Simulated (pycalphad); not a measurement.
Computed with pycalphad from the COST 507 light-alloy database (1999), at 1 atm. The data set is of 1999 and partly superseded. Phase fractions are per mole of atoms.

Problem. Compare equilibrium and Scheil-Gulliver solidification of Sn-81.8Al-2Zn (at.%).

Solution. Both start at the liquidus, 869 K. In full equilibrium the last liquid goes at 487 K (range 382 K), and at 450 K the alloy holds fcc + bct (Sn). With no diffusion in the solid (Scheil-Gulliver, steps of 2 K) the liquid lasts to an invariant point at 471 K (range 398 K), where the last 0.09 of it freezes; the solid then holds fcc 0.83, bct (Sn) 0.16, hcp (Zn) 0.01.

```tsv
last step ahead of the change, T (K)	liquid left there	liquid composition there (at.%)	solids forming below it
869	1.00	81.8 Al, 2.0 Zn	fcc
486	0.18	1.5 Al, 7.1 Zn	bct (Sn) + fcc
471	0.09	1.2 Al, 13.4 Zn	bct (Sn) + fcc + hcp (Zn)
```
Solids once formed stay as they are in this model, so peritectic reactions do not proceed; the changes are located to one step.
